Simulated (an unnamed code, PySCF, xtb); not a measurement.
Process, species as SMILES: Cl/C=C\Cl + 4 [H][H] (H2) -> 2 C (CH4) + 2 Cl (HCl)
Structures are relaxed separately at B3LYP-D3(BJ)/def2-TZVP in the unnamed code.

Quantity: energy of full hydrogenation (enthalpy at 298 K, with B3LYP-D3(BJ) rigid-rotor harmonic-oscillator terms from PySCF), in kcal/mol. Correlated levels leave the core frozen unless marked. No spin-orbit coupling. Non-relativistic. Basis-set limits of correlation are two-point, X^-3; Hartree-Fock from the larger set. [CCSD(T)-MP2]/basis is that difference in the basis named.

From measured enthalpies of formation at 298 K: -80.8 kcal/mol (Cl/C=C\Cl 1.1, CRC Handbook; [H][H] (H2) 0.0, ATcT 1.112; C (CH4) -17.8, ATcT 1.112; Cl (HCl) -22.0, ATcT 1.112). It holds spin-orbit effects, which the calculations lack, and core correlation, which the frozen-core levels lack. This is an older compilation, not checked against later work.

```csv
level,program,energy of full hydrogenation (kcal/mol),error against measurement
GFN1-xTB,xtb,-112.6,-31.8
HF/cc-pV(D+d)Z,unnamed code,-98.9,-18.1
PBE0-D3(BJ)/def2-TZVP,unnamed code + dftd3,-81.7,-0.9
PBE0-D4/def2-TZVPD,unnamed code + dftd4,-82.4,-1.6
r2SCANh/def2-TZVPD,unnamed code,-81.0,-0.2
CAM-B3LYP/def2-TZVPD,unnamed code,-85.3,-4.5
RPA@PBE/cc-pV(T+d)Z,unnamed code,-79.4,1.4
MP2/cc-pV(T+d)Z,unnamed code,-80.3,0.5
RI-MP2/aug-cc-pV(T+d)Z,unnamed code,-79.7,1.1
SCS-MP2/aug-cc-pV(D+d)Z,unnamed code,-84.8,-4.0
SCS-MP2/cc-pV(D+d)Z,unnamed code,-82.8,-2.0
SCS-MP2/aug-cc-pV(T+d)Z,unnamed code,-80.4,0.4
CCSD(T)/aug-cc-pV(T+d)Z,unnamed code,-82.0,-1.2
"RI-MP2/CBS(cc-pV(T+d)Z,cc-pV(Q+d)Z)+[CCSD(T)-MP2]/cc-pV(Q+d)Z",unnamed code,-80.9,-0.1
"CCSD(T)/CBS(cc-pV(T+d)Z,cc-pV(Q+d)Z)",unnamed code,-81.0,-0.2
```
